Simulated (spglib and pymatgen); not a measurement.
**SmHg3: a form to analyse**

```yaml
crystal:
  lattice:
    - [6.69798, 0.00000, 0.00000]
    - [-3.34899, 5.80062, 0.00000]
    - [0.00000, 0.00000, 4.99614]
  atoms:
    - { symbol: Sm, position: [0.33333, 0.66667, 0.75000] }
    - { symbol: Sm, position: [0.66667, 0.33333, 0.25000] }
    - { symbol: Hg, position: [0.16363, 0.32727, 0.25000] }
    - { symbol: Hg, position: [0.83637, 0.67273, 0.75000] }
    - { symbol: Hg, position: [0.83637, 0.16363, 0.75000] }
    - { symbol: Hg, position: [0.16363, 0.83637, 0.25000] }
    - { symbol: Hg, position: [0.67273, 0.83637, 0.25000] }
    - { symbol: Hg, position: [0.32727, 0.16363, 0.75000] }
```

Question: Convert this structure to an XYZ file.

Answer: 
```xyz
8
Lattice="6.6980 0.0000 0.0000 -3.3490 5.8006 0.0000 0.0000 0.0000 4.9961" Properties=species:S:1:pos:R:3 pbc="T T T"
Sm     0.0000     3.8671     3.7471
Sm     3.3490     1.9335     1.2490
Hg     0.0000     1.8984     1.2490
Hg     3.3490     3.9023     3.7471
Hg     5.0539     0.9492     3.7471
Hg    -1.7050     4.8514     1.2490
Hg     1.7050     4.8514     1.2490
Hg     1.6440     0.9492     3.7471
```

Structure: Materials Project mp-867879, relaxed with DFT. Worked out with spglib and pymatgen to 0.01 Å.
